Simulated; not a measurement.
Process, species as SMILES: COB(N)N + H+ → COB(N)[NH3+]
Each molecule is optimised on its own at B3LYP-D3(BJ)/def2-TZVP, one conformer each, not searched for the lowest. Frequencies are from the program.

Wanted: proton affinity (enthalpy at 298 K, with B3LYP-D3(BJ) rigid-rotor harmonic-oscillator terms), positive where the reaction releases energy, in eV. Cores are frozen in the correlated levels unless marked. No spin-orbit coupling. No relativistic terms. CBS(X,Y): correlation extrapolated as X^-3; Hartree-Fock from the larger set.

```tsv
level	program	proton affinity (eV)
PBE0-D4/def2-TZVPD	unnamed code + dftd4	9.34
PBE0/def2-QZVPP	unnamed code	___
CAM-B3LYP/def2-TZVPD	unnamed code	___
B2GP-PLYP-D4/def2-TZVPD	unnamed code + dftd4	9.27
SCS-MP2/STO-3G	unnamed code	12.45
CCSD/6-31G	unnamed code	___
CCSD/6-31G*	unnamed code	9.68
CCSD(T)/CBS(cc-pVTZ,cc-pVQZ)	unnamed code	9.33
```

Problem. Fill in the missing entries.

Solution. 
- PBE0/def2-QZVPP, proton affinity (eV): 9.37
- CAM-B3LYP/def2-TZVPD, proton affinity (eV): 9.23
- CCSD/6-31G, proton affinity (eV): 9.72
